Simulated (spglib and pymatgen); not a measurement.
Total pair distribution g(r) of the ideal crystal, all pairs weighted alike, broadened by a Gaussian of σ = 0.08 Å:

(r (Å), g(r)): (2.0, 0.00); (2.1, 0.01); (2.2, 0.34); (2.3, 2.21); (2.4, 3.04); (2.5, 0.88); (2.6, 0.05); (2.7, 0.00); (2.8, 0.00); (2.9, 0.00); (3.0, 0.00); (3.1, 0.02); (3.2, 0.49); (3.3, 2.65); (3.4, 3.91); (3.5, 3.64); (3.6, 3.55); (3.7, 2.82); (3.8, 0.78); (3.9, 0.05); (4.0, 0.00); (4.1, 0.03); (4.2, 0.29); (4.3, 0.61); (4.4, 0.33); (4.5, 0.05); (4.6, 0.07); (4.7, 0.34); (4.8, 0.46); (4.9, 0.99); (5.0, 1.44); (5.1, 0.63); (5.2, 0.37); (5.3, 0.15); (5.4, 0.09); (5.5, 0.89); (5.6, 2.29); (5.7, 1.26); (5.8, 0.21); (5.9, 0.71); (6.0, 3.06)

Problem. Pick the candidate that matches the pair distribution.
A) CsNb4Cl11, Pmma (No. 51), a = 16.2941 Å, b = 7.0006 Å, c = 6.9216 Å, α = β = γ = 90.00°
B) NaNbCl6, P2₁/c (No. 14), a = 6.4511 Å, b = 6.8970 Å, c = 19.2548 Å, α = γ = 90.00°, β = 91.53°
C) KNbCl6, R3m, hexagonal axes (No. 160), a = b = 7.0429 Å, c = 17.2030 Å, α = β = 90.00°, γ = 120.00°
D) KNbSe2, P6₃/mmc (No. 194), a = b = 3.6370 Å, c = 16.3684 Å, α = β = 90.00°, γ = 120.00°

Solution. C, KNbCl6, R3m, hexagonal axes (No. 160), a = b = 7.0429 Å, c = 17.2030 Å, α = β = 90.00°, γ = 120.00°

Other candidates: NaNbCl6, DFT-relaxed, Materials Project mp-28178; CsNb4Cl11, DFT-relaxed, Materials Project mp-582146; KNbSe2, DFT-relaxed, Materials Project mp-7940.

Coordinates from mp-1223400 of the Materials Project (computed, not measured). By spglib and pymatgen, symprec 0.01 Å.
